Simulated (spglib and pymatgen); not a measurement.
**ErGeIr structure problem**

```cif
data_Er4Ge4Ir4
_chemical_formula_sum 'Er4 Ge4 Ir4'
_space_group_name_H-M_alt 'Pnma'
_space_group_IT_number 62
_space_group_name_Hall '-P 2ac 2n'
_cell_length_a 6.79321
_cell_length_b 4.25548
_cell_length_c 7.55618
_cell_angle_alpha 90.000
_cell_angle_beta 90.000
_cell_angle_gamma 90.000
loop_
_atom_site_label
_atom_site_type_symbol
_atom_site_symmetry_multiplicity
_atom_site_Wyckoff_symbol
_atom_site_fract_x
_atom_site_fract_y
_atom_site_fract_z
_atom_site_occupancy
Er1 Er 4 c 0.00554 0.25000 0.30741 1
Ge1 Ge 4 c 0.20938 0.75000 0.11170 1
Ir1 Ir 4 c 0.15993 0.25000 0.93538 1
```

Task: List the strongest reflections for neutron radiation (λ = 1.5401 Å).

Result: Simulated powder pattern, neutron, λ = 1.5401 Å (kinematic, ideal powder, no thermal factors, coherent scattering alone; the 30 strongest lines at most, above 1 %, up to 2θ = 90°):

```tsv
2θ (°)	d (Å)	I/Imax (%)	hkl
17.54	5.052	17	(101)
33.72	2.655	11	(210)
34.34	2.609	74	(112)
35.50	2.526	28	(202)
35.81	2.505	100	(211)
38.06	2.362	15	(103)
41.53	2.172	13	(212)
41.59	2.169	57	(301)
41.62	2.168	87	(013)
42.44	2.128	70	(020)
43.79	2.065	20	(113)
49.85	1.827	14	(213)
51.67	1.767	19	(312)
56.48	1.627	25	(222)
58.30	1.581	14	(123)
59.83	1.544	11	(411)
60.92	1.519	61	(321)
62.93	1.475	15	(105)
68.23	1.373	74	(314)
72.37	1.304	11	(224)
72.43	1.303	22	(132)
73.32	1.290	31	(231)
74.26	1.276	22	(511)
75.89	1.252	15	(422)
76.91	1.238	13	(106)
77.08	1.236	34	(033)
77.94	1.224	36	(512)
78.87	1.212	22	(125)
83.34	1.158	15	(225)
85.71	1.132	17	(600)+(521)
```

Structure: Materials Project mp-21153, relaxed with DFT. By spglib and pymatgen, symprec 0.01 Å.
